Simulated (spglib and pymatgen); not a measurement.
Space group P-1 (No. 2); a = 7.802 Å, b = 9.632 Å, c = 11.536 Å, α = 80.28°, β = 85.44°, γ = 77.11°

```
atom  site  symmetry       x       y       z
----  ----  --------  ------  ------  ------
Rb      2i         1  0.2667  0.6693  0.1121
Rb      2i         1  0.4232  0.2658  0.5590
Sb      2i         1  0.0279  0.0556  0.3410
Sb      2i         1  0.8373  0.4357  0.1845
Sb      2i         1  0.2709  0.1375  0.9528
Sb      2i         1  0.4981  0.1878  0.2313
S       2i         1  0.7997  0.1277  0.1549
S       2i         1  0.3568  0.3283  0.0490
S       2i         1  0.5506  0.4341  0.2866
S       2i         1  0.7782  0.0120  0.4708
S       2i         1  0.0222  0.3119  0.3517
S       2i         1  0.5477  0.0672  0.8432
S       2i         1  0.1351  0.3240  0.7774
```

Primitive lattice vectors (Å):
```
 7.8022   0.0000   0.0000
 2.1482   9.3895   0.0000
 0.9179   1.7877  11.3599
```

Compute the reciprocal basis b1, b2, b3 (a_i·b_j = 2π δ_ij).

rows in 1/Å:
```
 0.8053  -0.1842  -0.0361
 0.0000   0.6692  -0.1053
 0.0000   0.0000   0.5531
```

Zone volume 0.2981 Å⁻³.

How many irreducible k-points remain of a Γ-centred 6×4×4 mesh, with time reversal?

52 of 96.

Structure: Materials Project mp-561051, relaxed with DFT. By spglib and pymatgen, symprec 0.01 Å.
